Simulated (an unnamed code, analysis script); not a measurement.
## Collinear and non-collinear states of a linear Fe chain, spacing 2.202 Å

Do the moments of a linear Fe chain, spacing 2.202 Å prefer to cant? Several patterns are started on spinors.

Main program and level: unnamed code; PBE with U = 2 eV on Fe d, PAW set soft_2.

In doubt: warnings of the run leave room for a lower electronic state (steps 6, 7), so energies may not be the lowest and differences between runs may mislead.

### Step 1. The starting structure

The cell holds 3 atoms: 3 Fe. Its edges and angles: a = 12.000 Å, b = 12.000 Å, c = 6.606 Å, α = 90.0°, β = 90.0°, γ = 90.0°. It derives from Fe. An idealised lattice of chosen spacing, in vacuum. Vacuum lies along a and b. The structure's axis is c.

### Step 2. The collinear state

First a free collinear run, to see which state the typed moments lead to.

Input file input.yaml:

```yaml
crystal:
  lattice:
    - [12.0, 0.0, 0.0]
    - [0.0, 12.0, 0.0]
    - [0.0, 0.0, 6.606]
  atoms:
    - { symbol: Fe, position: [0.5, 0.5, 0.0], spin: 2.8 }
    - { symbol: Fe, position: [0.5, 0.5, 0.3333333333], spin: 2.8 }
    - { symbol: Fe, position: [0.5, 0.5, 0.6666666667], spin: 2.8 }
magnetization:
  spin_polarized: true
kpoints:
  mp_grid: { grid: [1, 1, 4] }
hamiltonian:
  xc: pbe
  hubbard: { sites: [{ species: Fe, l: d, u_eff: 2.0 }] }
scf:
  occupations: { method: fermi_dirac, width: 0.05 }
  max_iter: 120
  convergence: { dr2_threshold: 1.0e-08 }
```

The run is started by

```sh
> dft run input.yaml --threads 4 --pin off --max-ram 8192MiB --backend cpu --events-out ev --progress --plain --runs-dir out
```

Numbers of over 12 decimals in the logs are rounded to 6 here.

What it wrote:

```text
Fe: projections on atomic orbitals take those of the free atom [Ne] 3s2 3p6 3d6 4s2, of charge +0.00 (hamiltonian.pseudopotentials.projection_atoms); the dataset's partial waves leave at most 1.1e-6 of an orbital's norm unspanned inside its sphere
Engine: dft, aarch64-unknown-linux-gnu
Pseudopotentials: kind: paw
Pseudopotential: Fe, paw, valence charge 16, recommended cutoff 420 eV (normal), Fe.paw
Functional definition: PBE
  parameter kappa = 0.804
  parameter beta = 0.066725
  exchange = pbe_x(kappa = kappa, mu = beta*pi^2/3)
  correlation = pbe_c(beta = beta)
Crystal: 3 atoms, lattice volume = 951.264 Å³
Basis set: ecut = 420 eV, 18503 PW (Γ)
Bands: 34, of which v1, the nominal top of the filled ones, is band 24 counted from 1 (23 counted from 0)
Symmetry: 48 space group operations
Space group: P4/mmm (ITA 123), of the structure as read, at distance tolerance 9.8e-5 Å
Magnetic group: BNS 123.339 (UNI 999), of the structure as read, at distance tolerance 9.8e-5 Å
k-points: 3 of 4
Non-local potential: Fe, projectors of the file, l = 0: 3, l = 1: 2, l = 2: 3, l = 3: 1
PAW form: soft (Blöchl's): semilocal exchange-correlation on the pseudo side does not see the compensation charge
PAW one-centre angular grid: Fe, 590 points (default); XC on 64 Gauss nodes
Initial density: superposition of atomic densities (neutral atoms: chi_scale 0, normalization atom)
Starting moments: Σ|m| = 8.4 μB on 3 of 3 sites
Initial wavefunctions: pseudopotential atomic-orbital guess
Functional: x = pbe(κ = 0.804, μ = 0.219515), c = pbe(β = 0.066725)
SCF iter   1: F=—  HF=-13430.085425 eV  |F-HF|=—  |Δ(HF+E_count)|=         —  Δρ=2.31e-2 (↑2.31e-2 ↓1.56e-2)  dr2=1.20e1  dr2_m=1.01e0  M=9.495 μB ∫|m|=9.520 μB  β_m=1.00  ethr=3.10e-3  ⟨swp⟩=7.5  Hψ=910  notcnv=0
preconditioner: auto → Resta (q_TF=auto, 1.658 Å⁻¹)  ε∞=2.3  [insulator: Δε(μ)=0.127 eV  Ē_g=5.250 eV  σ=0.050 eV  W_gap=0.53  n_scr=78 (ndim 8)  ℏωp=5.9 eV  f_vac=0.827  D(μ)=9.33/eV (n_scr^D=38)  ε∞_Penn≈2.3  vacuum switching on, ρ_ref=2.0e-3 e/Å³]
spin=Collinear: Resta preconditioning applied to the charge; magnetization (m = ρ↑ − ρ↓) channel mixes plain (no charge-response kernel on spin).
SCF iter   2: F=—  HF=-13428.525284 eV  |F-HF|=—  |Δ(HF+E_count)|=    1.56e0  Δρ=1.57e-2 (↑7.01e-3 ↓1.57e-2)  dr2=1.99e0  dr2_m=4.22e-1  M=10.497 μB ∫|m|=10.532 μB  β_m=1.00  ethr=3.10e-3  ⟨swp⟩=3.7  Hψ=522  notcnv=0  defer=6
SCF iter   3: F=—  HF=-13428.418847 eV  |F-HF|=—  |Δ(HF+E_count)|=   1.06e-1  Δρ=6.37e-3 (↑5.46e-3 ↓6.37e-3)  dr2=8.72e-1  dr2_m=7.23e-3  M=10.457 μB ∫|m|=10.496 μB  β_m=1.00  ethr=3.10e-3  ⟨swp⟩=2.7  Hψ=359  notcnv=0  defer=6
SCF iter   4: F=—  HF=-13428.615318 eV  |F-HF|=—  |Δ(HF+E_count)|=   1.96e-1  Δρ=5.45e-3 (↑3.45e-3 ↓5.45e-3)  dr2=2.97e-1  dr2_m=2.13e-2  M=10.053 μB ∫|m|=10.117 μB  β_m=0.30  ethr=1.82e-3  ⟨swp⟩=3.0  Hψ=458  notcnv=0  defer=6
SCF iter   5: F=—  HF=-13428.749688 eV  |F-HF|=—  |Δ(HF+E_count)|=   1.34e-1  Δρ=1.81e-3 (↑8.00e-4 ↓1.81e-3)  dr2=1.41e-2  dr2_m=1.22e-2  M=10.423 μB ∫|m|=10.474 μB  β_m=1.00  ethr=6.19e-4  ⟨swp⟩=3.3  Hψ=404  notcnv=0  defer=5
SCF iter   6: F=—  HF=-13428.914996 eV  |F-HF|=—  |Δ(HF+E_count)|=   1.65e-1  Δρ=6.72e-4 (↑3.96e-4 ↓6.72e-4)  dr2=4.29e-3  dr2_m=5.64e-4  M=10.343 μB ∫|m|=10.397 μB  β_m=0.30  ethr=2.93e-5  ⟨swp⟩=2.2  Hψ=320  notcnv=0  defer=5
SCF iter   7: F=—  HF=-13429.012927 eV  |F-HF|=—  |Δ(HF+E_count)|=   9.79e-2  Δρ=5.42e-4 (↑2.79e-4 ↓5.42e-4)  dr2=8.04e-4  dr2_m=1.19e-3  M=10.272 μB ∫|m|=10.332 μB  β_m=0.30  ethr=8.93e-6  ⟨swp⟩=2.2  Hψ=384  notcnv=0  defer=5
Mixer restart at iter 7: flushing history
spin-set hold released at iteration 7 (site moments contracting): the magnetisation degrees of freedom join the quasi-Newton model from the next iteration; the mixer history was flushed
SCF iter   8: F=—  HF=-13429.063809 eV  |F-HF|=—  |Δ(HF+E_count)|=   5.09e-2  Δρ=7.49e-4 (↑3.68e-4 ↓7.49e-4)  dr2=2.17e-3  dr2_m=2.22e-3  M=10.194 μB ∫|m|=10.258 μB  β_m=0.65  ethr=1.67e-6  ⟨swp⟩=2.0  Hψ=373  notcnv=0  defer=5
SCF iter   9: F=—  HF=-13429.126481 eV  |F-HF|=—  |Δ(HF+E_count)|=   6.27e-2  Δρ=9.44e-4 (↑9.44e-4 ↓3.89e-4)  dr2=8.55e-3  dr2_m=1.45e-3  M=10.009 μB ∫|m|=10.094 μB  β_m=0.61  ethr=1.67e-6  ⟨swp⟩=3.0  Hψ=502  notcnv=0  defer=6
[...]
SCF 1 converged in 43 iterations: F = -13429.156573 eV  dr2 = 7.13e-10
  greatest PAW one-centre occupation: 1.005 electrons in one spin orbital (limit 2), on the Fe atom at site 2 (counted from 0), in its partial waves of l = 1
Symmetry: 24 space group operations
Initial density: read from a saved state, or passed on in memory by an earlier SCF of this step, an earlier step, the calling program or the single point that the run made first
Starting moments: Σ|m| = 8.4 μB on 3 of 3 sites; this step starts from the density that it was given
[...]
preconditioner: auto → Resta (q_TF=auto, 1.658 Å⁻¹)  ε∞=2.4  [insulator: Δε(μ)=0.160 eV  Ē_g=4.910 eV  σ=0.050 eV  W_gap=0.56  n_scr=78 (ndim 8)  ℏωp=5.9 eV  f_vac=0.845  D(μ)=4.63/eV (n_scr^D=8)  ε∞_Penn≈2.4  vacuum switching on, ρ_ref=1.7e-3 e/Å³]
spin=Collinear: Resta preconditioning applied to the charge; magnetization (m = ρ↑ − ρ↓) channel mixes plain (no charge-response kernel on spin).
[...]
Symmetry: 12 space group operations
Initial wavefunctions: those read from a saved state, or passed on in memory by an earlier step or the calling program
[...]
preconditioner: auto → Resta (q_TF=auto, 1.658 Å⁻¹)  ε∞=2.4  [insulator: Δε(μ)=0.270 eV  Ē_g=4.918 eV  σ=0.050 eV  W_gap=0.55  n_scr=78 (ndim 8)  ℏωp=5.9 eV  f_vac=0.845  D(μ)=3.21/eV (n_scr^D=8)  ε∞_Penn≈2.4  vacuum switching on, ρ_ref=1.8e-3 e/Å³]
spin=Collinear: Resta preconditioning applied to the charge; magnetization (m = ρ↑ − ρ↓) channel mixes plain (no charge-response kernel on spin).
[...]
SCF iter   8: F=-13429.458252 eV  HF=-13429.458252 eV  |F-HF|=2.26e-9  |Δ(HF+E_count)|=   8.31e-9  Δρ=4.16e-7 (↑4.16e-7 ↓1.95e-7)  dr2=1.91e-9  dr2_m=1.57e-10  M=10.005 μB ∫|m|=10.064 μB  ethr=2.08e-11  ⟨swp⟩=1.0  Hψ=528  notcnv=0
SCF iter   9: F=-13429.458252 eV  HF=-13429.458252 eV  |F-HF|=2.26e-9  |Δ(HF+E_count)|=  1.09e-11  Δρ=4.15e-7 (↑4.15e-7 ↓1.96e-7)  dr2=1.91e-9  dr2_m=1.57e-10  M=10.005 μB ∫|m|=10.064 μB  ethr=3.98e-12  ⟨swp⟩=1.2  Hψ=614  notcnv=0
SCF 4 converged in 9 iterations: F = -13429.458252 eV  dr2 = 1.91e-9
iter 1 solved again at ethr=3.91e-12 eV; its pass at ethr=3.10e-3 eV (dr2=1.87e-9 eV) is discarded
SCF iter   1: F=—  HF=-13429.458252 eV  |F-HF|=—  |Δ(HF+E_count)|=         —  Δρ=4.15e-7 (↑4.15e-7 ↓1.97e-7)  dr2=1.91e-9  dr2_m=1.57e-10  M=10.005 μB ∫|m|=10.064 μB  β_m=0.30  ethr=3.91e-12  ⟨swp⟩=1.7  Hψ=659  notcnv=0
preconditioner: auto → Resta (q_TF=auto, 1.658 Å⁻¹)  ε∞=2.4  [insulator: Δε(μ)=0.492 eV  Ē_g=4.991 eV  σ=0.050 eV  W_gap=0.50  n_scr=78 (ndim 8)  ℏωp=5.9 eV  f_vac=0.846  D(μ)=2.55/eV (n_scr^D=4)  ε∞_Penn≈2.4  vacuum switching on, ρ_ref=1.8e-3 e/Å³]
spin=Collinear: Resta preconditioning applied to the charge; magnetization (m = ρ↑ − ρ↓) channel mixes plain (no charge-response kernel on spin).
SCF iter   2: F=-13429.458252 eV  HF=-13429.458252 eV  |F-HF|=7.28e-11  |Δ(HF+E_count)|=  5.80e-10  Δρ=1.15e-7 (↑5.73e-8 ↓1.15e-7)  dr2=6.28e-11  dr2_m=5.08e-11  M=10.005 μB ∫|m|=10.064 μB  ethr=3.91e-12  ⟨swp⟩=8.0  Hψ=463  notcnv=0
SCF 5 converged in 2 iterations: F = -13429.458252 eV  dr2 = 6.28e-11
Symmetry: 6 space group operations
iter 1 solved again at ethr=1.00e-12 eV; its pass at ethr=2.08e-6 eV (dr2=6.57e-11 eV) is discarded
SCF iter   1: F=—  HF=-13429.458252 eV  |F-HF|=—  |Δ(HF+E_count)|=         —  Δρ=1.15e-7 (↑5.65e-8 ↓1.15e-7)  dr2=6.80e-11  dr2_m=5.02e-11  M=10.005 μB ∫|m|=10.064 μB  ethr=1.00e-12  ⟨swp⟩=1.0  Hψ=873  notcnv=0
preconditioner: auto → Resta (q_TF=auto, 1.658 Å⁻¹)  ε∞=2.4  [insulator: Δε(μ)=0.492 eV  Ē_g=4.977 eV  σ=0.050 eV  W_gap=0.50  n_scr=78 (ndim 8)  ℏωp=5.9 eV  f_vac=0.846  D(μ)=2.55/eV (n_scr^D=4)  ε∞_Penn≈2.4  vacuum switching on, ρ_ref=1.8e-3 e/Å³]
spin=Collinear: Resta preconditioning applied to the charge; magnetization (m = ρ↑ − ρ↓) channel mixes plain (no charge-response kernel on spin).
SCF iter   2: F=—  HF=-13429.456436 eV  |F-HF|=—  |Δ(HF+E_count)|=   1.82e-3  Δρ=4.90e-4 (↑4.35e-4 ↓4.90e-4)  dr2=3.35e-3  dr2_m=2.29e-4  M=10.006 μB ∫|m|=10.066 μB  ethr=2.08e-6  ⟨swp⟩=1.0  Hψ=959  notcnv=0
SCF iter   3: F=—  HF=-13429.458006 eV  |F-HF|=—  |Δ(HF+E_count)|=   1.57e-3  Δρ=2.22e-4 (↑2.22e-4 ↓1.60e-4)  dr2=6.30e-4  dr2_m=3.14e-5  M=10.004 μB ∫|m|=10.063 μB  ethr=2.08e-6  ⟨swp⟩=1.0  Hψ=626  notcnv=0
SCF iter   4: F=—  HF=-13429.458154 eV  |F-HF|=—  |Δ(HF+E_count)|=   1.48e-4  Δρ=3.27e-5 (↑1.78e-5 ↓3.27e-5)  dr2=2.45e-6  dr2_m=4.16e-6  M=10.005 μB ∫|m|=10.064 μB  ethr=2.08e-6  ⟨swp⟩=1.0  Hψ=526  notcnv=0
an SCF along what the orbitals of the run's state read of its open shells (or to have them read: on a GPU, or by another smearing), with 42 of the crystal's symmetry operations given up, reached no lower state that the run goes on to. This is no proof of a minimum
the search or the solves at the SCF's close seem to have found levels that the self-consistency loop had missed (the run counts 1). By its estimate they hold under 1e-12 electrons; where the run keeps them, the occupations were computed again with them
SCF converged after 2 iterations
Stability not told: the lowest value that the SCF's own minimisation read on its close, 6.3e-2 (residual 4.7e-4), is positive but too near zero to vouch for directions that it does not look along: no lower mode is shown, and none is ruled out
Magnetization: 10.0050 μB (29.0025 up, 18.9975 down)
Absolute magnetization: 10.0640 μB (∫|ρ↑−ρ↓|)
Spin contamination: 0.0593 ħ² per cell (⟨S²⟩ above its minimum at these occupations)
Per-site moments (μB) at R_I (Å): [(2.953415, 0.908325), (2.953415, 0.908325), (2.953415, 0.908325)]
Free energy (F): -13429.458252 eV
Harris-Foulkes:  -13429.458252 eV  (|F-HF|=7.28e-11)
Internal energy: -13429.440116 eV  (E = F + TS)
E sigma→0 (E₀):  -13429.449184 eV
Entropy (-TS):   -0.018136 eV (-6.045 meV/atom)
Fermi energy:    -2.934707 eV
--- Per-component energies (eV) ---
  E_band       = -1695.382404
  E_kinetic    = 1039.517315
  E_local      = -22065.007107  (includes V_loc(G=0)·N_el)
  E_nonlocal   = 691.095781
  E_hartree    = 10015.117698
  E_xc         = -339.762712
  E_vxc        = -436.161326  (∫ρ·V_xc dr)
  E_hubbard    = 1.512152  (on-site DFT+U / exact-exchange correction)
  E_vhub       = -16.959540  (the Hubbard potential's part of the band-sum identity)
  E_paw        = -4123.275436  (= ΣΔE_a)
  E_vpaw       = -938.104270  (= ΣTr[D̂ρ^β])
  E_aug_tail   = 0.002558  (compensation charges beyond the density's cutoff)
  E_ewald      = 1351.359635
  E_smearing   = -0.018136  (= −TS)
  E_closure    = -0.000000  (closes the sum)
  Σ components = -13429.458252   (vs F -13429.458252, Δ=0.00e0)
--- Band table (eV; the first three rows and the last of 6) ---
  k-point 0 ↑: bands = [... 20 lower, -7.0207, -6.9880, -6.9880, -6.0528, -5.5902, -5.5902, -4.7515, -4.7363, ... 6 higher]
  k-point 1 ↑: bands = [... 20 lower, -6.9154, -6.8471, -6.4959, -6.2263, -5.9097, -5.0874, -5.0579, -5.0563, ... 6 higher]
  k-point 2 ↑: bands = [... 20 lower, -6.9225, -6.8771, -5.7968, -5.7968, -5.7805, -5.7805, -5.3612, -5.3612, ... 6 higher]
  k-point 2 ↓: bands = [... 20 lower, -2.0851, -2.0851, -1.8942, -1.8942, -1.8465, -1.8465, -1.2806, -1.1699, ... 6 higher]
Occupation matrices written to <dir>
```

The job ended after 1.8 min (4 threads of Arm Neoverse V2, shared host; peak memory 1.2 GiB; 6.9 min of CPU time).

Spin moment in the atom's sphere by atom:

| atom | spin moment in the atom's sphere (μB) |
| --- | --- |
| Fe1 | 2.95 |
| Fe2 | 2.95 |
| Fe3 | 2.95 |

Tables count atoms from 1; parts of the log count from 0.

The run ends ferromagnetic, with a net moment of 10.0 μB a cell. Only this order was typed.

### Step 3. The same state on a denser mesh

Levels at the Fermi energy are partly filled, so moments and energy differences can hang on the k-mesh, and the state is solved again on a denser one.

input.yaml, the sections that differ from step 2:

```yaml
crystal:
  lattice:
    - [12.0, 0.0, 0.0]
    - [0.0, 12.0, 0.0]
    - [0.0, 0.0, 6.606]
  atoms:
    - { symbol: Fe, position: [0.5, 0.5, 0.0], spin: 2.95 }
    - { symbol: Fe, position: [0.5, 0.5, 0.3333333333], spin: 2.95 }
    - { symbol: Fe, position: [0.5, 0.5, 0.6666666667], spin: 2.95 }
kpoints:
  mp_grid: { grid: [1, 1, 16] }
basis:
  ecutwfc: 420.0
checkpoint:
  read: start
  write: ck
  compress: false
  write_wavefunctions: false
  write_every: 100000
# magnetization, hamiltonian, scf: as in step 2
```

What it wrote:

```text
[...]
k-point 1 ↑: bands = [... 20 lower, -7.0459, -7.0345, -7.0186, -6.0644, -5.8250, -5.4843, -4.8707, -4.8206, ... 7 higher]
  k-point 2 ↑: bands = [... 20 lower, -7.0256, -6.9694, -6.8885, -6.0373, -6.0111, -5.3407, -4.9382, -4.8857, ... 7 higher]
  k-point 8 ↓: bands = [... 20 lower, -2.1354, -2.1354, -1.9398, -1.9398, -1.8845, -1.8845, -1.3193, -1.2204, ... 7 higher]
Occupation matrices written to <dir>
[key lines of the parts left out:]
SCF converged after 12 iterations
Magnetization: 10.0323 μB (29.0161 up, 18.9839 down)
Free energy (F): -13429.479388 eV
Fermi energy:    -2.922293 eV
```

It took 38 s on 4 threads; peak memory 1.9 GiB; 2.4 min of CPU time.

Spin moment in the atom's sphere by atom:

| atom | spin moment in the atom's sphere (μB) |
| --- | --- |
| Fe1 | 2.97 |
| Fe2 | 2.97 |
| Fe3 | 2.97 |

The run ends ferromagnetic, with a net moment of 10.0 μB a cell, against 10.0 μB on the first mesh.

The runs on spinors take the mesh 1×1×14.

Signs and angles in the names of the patterns follow the order of the magnetic atoms in the input, which need not be their order in space.

(Part 1 of 2 ends here.)

[Logs and program files are shortened in this print: banners, set-up blocks, solver, clock and traceback lines can be left out without a mark of their own.]

[Logs are printed without paths, hosts, clocks, repeated set-up lines and the standing remarks that a program may print on its own settings, such as how far it seeks lower states.]

[Hosts, paths, dates, database ids (printed as entryN), source tags and the programs' standing remarks are cut or masked in the printed files.]
